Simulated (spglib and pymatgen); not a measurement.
## EuAl4 in I4/mmm

Space group I4/mmm (No. 139); a = 4.336 Å, b = 4.336 Å, c = 11.192 Å, α = 90.00°, β = 90.00°, γ = 90.00°

```tsv
atom	site	symmetry	x	y	z
Eu	2a	4/mmm	0.0000	0.0000	0.0000
Al	4d	-4m2	0.0000	0.5000	0.2500
Al	4e	4mm	0.0000	0.0000	0.3858
```

**Question.** What layers does a cut along (001) meet, and what is the surface unit cell?

**Answer.** Surface mesh 4.336 Å × 4.336 Å, angle 90.0°, area 18.80 Å². The stacking repeats (up to a lateral shift) every 5.596 Å. Layers (atoms within 0.1 Å grouped), per mesh:

| layer | height (Å) | atoms | gap to next (Å) |
|---|---|---|---|
| 1 | 0.00 | Al2 | 1.52 |
| 2 | 1.52 | Al | 1.28 |
| 3 | 2.80 | Eu | 1.28 |
| 4 | 4.08 | Al | 1.52 |

Structure: Materials Project mp-582799, relaxed with DFT. By spglib and pymatgen, symprec 0.01 Å.
